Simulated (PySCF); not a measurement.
Gas-phase reaction: 4 AlF2 + AlH2Cl = AlClF2 + 2 AlF3 + 2 AlH

Energies from PySCF, thermal terms from the rigid-rotor harmonic-oscillator model, ideal gas at 1 bar. † marks an energy on the PBE0/def2-TZVP geometry and frequencies; other levels use their own. CCSD(T) freezes the core. 6-31G* has spherical d functions here. Open shells (unrestricted): AlF2 (multiplicity 2); the rest are closed-shell singlets. B3LYP is the form with VWN-RPA correlation. AlH2Cl: computed as isolated molecules; such fragments, hydroxides, amides, oligomers or adducts are transient or little studied in the gas. CCSD(T) isn't extrapolated to the basis-set limit; its ΔH°(298 K) is -292.8 kJ in def2-SVP and -273.4 kJ in def2-TZVPP. The harmonic model lacks anharmonicity and excited electronic states, which grow with temperature; levels with a mode under 35 cm⁻¹ are left out.

ΔH° and ΔS° at 298 K: B3LYP/6-31G* -250 kJ, -86 J/K; BLYP/def2-TZVP† -215 kJ, -85 J/K; CCSD(T)/def2-SVP† -293 kJ, -85 J/K.

With the heat capacities included, give log10 K (1 bar) at 600, 1200, 1600, 1800, 2500 K from B3LYP/6-31G*, BLYP/def2-TZVP†, CCSD(T)/def2-SVP†.


```json
[
 {"T (K)": "600", "B3LYP/6-31G*": "17.4", "BLYP/def2-TZVP†": "14.4", "CCSD(T)/def2-SVP†": "21.2"},
 {"T (K)": "1200", "B3LYP/6-31G*": "6.8", "BLYP/def2-TZVP†": "5.3", "CCSD(T)/def2-SVP†": "8.7"},
 {"T (K)": "1600", "B3LYP/6-31G*": "4.2", "BLYP/def2-TZVP†": "3.1", "CCSD(T)/def2-SVP†": "5.6"},
 {"T (K)": "1800", "B3LYP/6-31G*": "3.4", "BLYP/def2-TZVP†": "2.4", "CCSD(T)/def2-SVP†": "4.6"},
 {"T (K)": "2500", "B3LYP/6-31G*": "1.5", "BLYP/def2-TZVP†": "0.8", "CCSD(T)/def2-SVP†": "2.4"}
]
```
